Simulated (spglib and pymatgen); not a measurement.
Space group P4/mnc (No. 128); a = b = 10.315 Å, c = 5.470 Å, α = β = γ = 90.00°

| atom | site | symmetry | x | y | z |
|---|---|---|---|---|---|
| Tb | 8h | m.. | 0.2363 | 0.0696 | 0.0000 |
| Fe | 8h | m.. | 0.3545 | 0.3770 | 0.0000 |
| Fe | 4d | 2.22 | 0.0000 | 0.5000 | 0.2500 |
| Si | 8h | m.. | 0.4797 | 0.1792 | 0.0000 |
| Si | 8g | ..2 | 0.1771 | 0.3229 | 0.2500 |
| Si | 4e | 4.. | 0.0000 | 0.0000 | 0.2742 |

Task: Do the factor-group analysis of the Γ-point phonons.

Result: Point group 4/mmm, 40 atoms in the primitive cell, 120 modes. Γ = 8A1g + 10A2g + 9B1g + 7B2g + 13Eg + 5A1u + 7A2u + 6B1u + 4B2u + 19Eu. Acoustic: A2u + Eu. IR active: 6A2u + 18Eu. Raman active: 8A1g + 9B1g + 7B2g + 13Eg. Silent: 10A2g + 5A1u + 6B1u + 4B2u. (Labels as in phonopy's character tables, standard setting.)

Task: Can this crystal be polar, piezoelectric or chiral, and how many independent tensor components has it?

Result: Point group: 4/mmm
Centre of inversion: yes
Chiral (Sohncke) group: no
Spontaneous polarisation: forbidden
Dielectric tensor: 2 independent; non-zero ε11, ε22, ε33
Piezoelectric tensor: all zero
Elastic tensor: 6 independent; non-zero C11, C12, C13, C22, C23, C33, C44, C55, C66

(Cartesian frame: a along x, b in the xy plane; Voigt indices.)

Coordinates from mp-22468 of the Materials Project (computed, not measured). Worked out with spglib and pymatgen to 0.01 Å.
